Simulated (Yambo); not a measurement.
Yambo run on CaGaGeH (space group P3m1, No. 156). The wavefunctions come from this Quantum ESPRESSO step (PBE, PseudoDojo stringent norm-conserving files, scalar-relativistic):

```
&CONTROL
  calculation = 'nscf'
  pseudo_dir = './pseudo'
  outdir = './out'
/
&SYSTEM
  ibrav = 0
  nat = 4
  ntyp = 4
  ecutwfc = 124.0
  ecutrho = 496.0
  occupations = 'fixed'
  force_symmorphic = .true.
  nbnd = 324
/
&ELECTRONS
  conv_thr = 4e-09
  diago_full_acc = .true.
  diago_thr_init = 1e-08
/
ATOMIC_SPECIES
H 1.0080 H.upf
Ca 40.0780 Ca.upf
Ga 69.7230 Ga.upf
Ge 72.6300 Ge.upf
CELL_PARAMETERS angstrom
  4.105352443753   0.000000000000   0.000000000000
 -2.052676221877   3.555339507779   0.000000000000
  0.000000000000   0.000000000000   4.638861516000
ATOMIC_POSITIONS crystal
H   0.000000000000   0.000000000000   0.936905808500
Ca   0.333333333333   0.666666666667   0.996992695000
Ga   0.000000000000   0.000000000000   0.562376244200
Ge   0.666666666667   0.333333333333   0.422525252300
K_POINTS automatic
3 3 4 0 0 0
```

Yambo input:

```
rim_cut
gw0
dyson
el_el_corr
HF_and_locXC
ppa
em1d
RandQpts= 1000000
RandGvec= 1 Ry
EXXRLvcs= 124 Ry
VXCRLvcs= 496 Ry
Chimod= "HARTREE"
% BndsRnXp
 10 | 323 |
%
NGsBlkXp= 15 Ry
% LongDrXp
 1.0 | 1.0 | 1.0 |
%
PPAPntXp= 27.2114 eV
% GbndRnge
 1 | 323 |
%
GTermKind= "BG"
DysSolver= "n"
ExtendOut
% QPkrange
 1 | 1 | 27 | 28 |
 3 | 3 | 27 | 28 |
 7 | 7 | 27 | 28 |
 9 | 9 | 27 | 28 |
%
```

k points by index: 1 = Γ, 3 = A, 7 = K, 9 = H.

Resulting energies as the program prints them:

```
#    K-point    Band    Eo [eV]    E [eV]    E-Eo [eV]    Vxc [eV]    Vnlxc [eV]    Sc|Eo [eV]    Sc|E [eV]    dSc/dw|Eo [eV]    Re(Z)    Im(Z)
#
    1    27    -0.848322    -1.293676    -0.445353    -12.49390    -13.71936    0.660854    0.780106    -7.285226    0.788811    -0.001438
    1    28    0.918783    0.937961    0.019177    -12.25353    -8.084281    -4.144999    -4.150068    -7.150209    0.791910    -0.001417
    3    27    0.000000    -0.509418    -0.509418    -12.22253    -13.24115    0.370919    0.509200    -7.385662    0.786521    -0.001434
    3    28    0.922477    1.003621    0.081144    -13.90778    -9.573149    -4.231913    -4.253485    -7.224462    0.790203    -0.001393
    7    27    -0.931152    -1.342825    -0.411673    -11.76637    -12.64676    0.357773    0.468714    -7.332097    0.787740    -0.001448
    7    28    0.520671    0.638869    0.118198    -11.55026    -7.479390    -3.922012    -3.952669    -7.051366    0.794195    -0.001424
    9    27    -2.104052    -2.747941    -0.643889    -10.71808    -12.75226    1.210663    1.390294    -7.590276    0.781896    -0.001524
    9    28    1.725813    1.580851    -0.144961    -10.05949    -5.860083    -4.380921    -4.344365    -6.868036    0.798467    -0.001415
```
(The two width columns are left out.) Convergence of these settings isn't established.

Spin-orbit coupling is not included.

Geometry relaxed with PBEsol.
